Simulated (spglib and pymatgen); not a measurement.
**LiLaSO: one structure**

Space group P4/nmm, origin choice 1 (No. 129); a = b = 4.0214 Å, c = 8.7721 Å, α = β = γ = 90.00°

```tsv
atom	site	symmetry	x	y	z
Li	2b	-4m2	0.5000	0.5000	0.5000
La	2c	4mm	0.5000	0.0000	0.1418
S	2c	4mm	0.0000	0.5000	0.3388
O	2a	-4m2	0.0000	0.0000	0.0000
```

Task: Compute the powder pattern for neutron radiation (λ = 1.5401 Å).

Result: Simulated powder pattern, neutron, λ = 1.5401 Å (kinematic, ideal powder, no thermal factors, coherent scattering alone; the 30 strongest lines at most, above 1 %, up to 2θ = 90°):

| 2θ (°) | d (Å) | I/Imax (%) | hkl |
|---|---|---|---|
| 10.07 | 8.772 | 100 | (001) |
| 24.32 | 3.656 | 8.7 | (101) |
| 30.12 | 2.964 | 41 | (102) |
| 31.42 | 2.844 | 8.7 | (110) |
| 33.08 | 2.705 | 5.0 | (111) |
| 37.66 | 2.386 | 11 | (112) |
| 44.39 | 2.039 | 27 | (113) |
| 45.04 | 2.011 | 20 | (200) |
| 46.27 | 1.960 | 22 | (201) |
| 47.15 | 1.925 | 5.1 | (104) |
| 51.84 | 1.762 | 4.4 | (211) |
| 52.65 | 1.737 | 23 | (114) |
| 55.13 | 1.664 | 28 | (212) |
| 57.22 | 1.608 | 3.3 | (105) |
| 62.09 | 1.493 | 12 | (115) |
| 62.61 | 1.482 | 3.0 | (204) |
| 63.57 | 1.462 | 3.4 | (006) |
| 65.59 | 1.422 | 11 | (220) |
| 66.55 | 1.403 | 12 | (221) |
| 67.25 | 1.391 | 5.9 | (214) |
| 68.17 | 1.374 | 4.8 | (106) |
| 73.84 | 1.282 | 9.3 | (302) |
| 74.53 | 1.272 | 4.2 | (310) |
| 75.64 | 1.256 | 4.5 | (215) |
| 75.83 | 1.253 | 3.9 | (007) |
| 78.17 | 1.221 | 7.3 | (312) |
| 81.27 | 1.182 | 9.9 | (206) |
| 82.65 | 1.166 | 22 | (313) |
| 85.50 | 1.134 | 7.3 | (216) |
| 88.85 | 1.100 | 24 | (314) |

Structure: Materials Project mp-1147554, relaxed with DFT. Worked out with spglib and pymatgen to 0.01 Å.
